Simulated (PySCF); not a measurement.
Gas-phase reaction: 3 ethylsilane + 3 SiCl ⇌ 3 vinylsilane + Si₂H₆ + SiCl₃

Energies from PySCF, thermal terms from the rigid-rotor harmonic-oscillator model, ideal gas at 1 bar. † marks an energy on the PBE0/def2-TZVP geometry and frequencies; other levels use their own. CCSD(T) freezes the core. 6-31G* has spherical d functions here. Open shells (unrestricted): SiCl (multiplicity 2, electronic degeneracy 4), SiCl₃ (multiplicity 2); the rest are closed-shell singlets. Spin-orbit splitting is ignored; it lowers the true energy and changes the entropy of SiCl. B3LYP is the form with VWN-RPA correlation. CCSD(T) isn't extrapolated to the basis-set limit; its ΔH°(298 K) is -258.1 kJ in def2-SVP and -297.5 kJ in def2-TZVPP. The harmonic model lacks anharmonicity and excited electronic states, which grow with temperature; levels with a mode under 35 cm⁻¹ are left out. Internal rotation in ethylsilane, vinylsilane, Si₂H₆ is treated as a harmonic vibration of one conformer, which makes the entropy rough.

ΔH° and ΔS° at 298 K: B3LYP/6-31G* -237 kJ, -159 J/K; CCSD(T)/def2-TZVPP† -298 kJ, -157 J/K; M06-2X/def2-TZVP† -287 kJ, -157 J/K.

Question: With the heat capacities included, give log10 K (1 bar) at 600, 1400, 1800, 2000, 2500 K from B3LYP/6-31G*, CCSD(T)/def2-TZVPP†, M06-2X/def2-TZVP†.

Answer: 
```csv
T (K),B3LYP/6-31G*,CCSD(T)/def2-TZVPP†,M06-2X/def2-TZVP†
600,12.6,18.0,17.1
1400,1.6,4.0,3.6
1800,-0.1,1.8,1.5
2000,-0.7,1.0,0.7
2500,-1.7,-0.3,-0.6
```
